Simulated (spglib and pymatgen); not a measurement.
# Pr2Fe2Se2O3 in I4/mmm

Space group I4/mmm (No. 139); a = 4.1144 Å, b = 4.1144 Å, c = 18.9408 Å, α = 90.00°, β = 90.00°, γ = 90.00°

```
atom  site  symmetry       x       y       z
----  ----  --------  ------  ------  ------
Pr      4e       4mm  0.0000  0.0000  0.3126
Fe      4c      mmm.  0.0000  0.5000  0.0000
Se      4e       4mm  0.0000  0.0000  0.0987
O       4d      -4m2  0.0000  0.5000  0.2500
O       2b     4/mmm  0.0000  0.0000  0.5000
```

Q: Describe the stacking of atomic layers parallel to (001) and the surface mesh of an ideal cut.

A: Surface mesh 4.114 Å × 4.114 Å, angle 90.0°, area 16.93 Å². The stacking repeats (up to a lateral shift) every 9.470 Å. Layers (atoms within 0.1 Å grouped), per mesh:

```json
[
 {"layer": "1", "height (Å)": "0.00", "atoms": "Fe2 O", "gap to next (Å)": "1.87"},
 {"layer": "2", "height (Å)": "1.87", "atoms": "Se", "gap to next (Å)": "1.68"},
 {"layer": "3", "height (Å)": "3.55", "atoms": "Pr", "gap to next (Å)": "1.19"},
 {"layer": "4", "height (Å)": "4.74", "atoms": "O2", "gap to next (Å)": "1.19"},
 {"layer": "5", "height (Å)": "5.92", "atoms": "Pr", "gap to next (Å)": "1.68"},
 {"layer": "6", "height (Å)": "7.60", "atoms": "Se", "gap to next (Å)": "1.87"}
]
```

Coordinates from mp-1080777 of the Materials Project (computed, not measured). (spglib and pymatgen; tolerance 0.01 Å.)
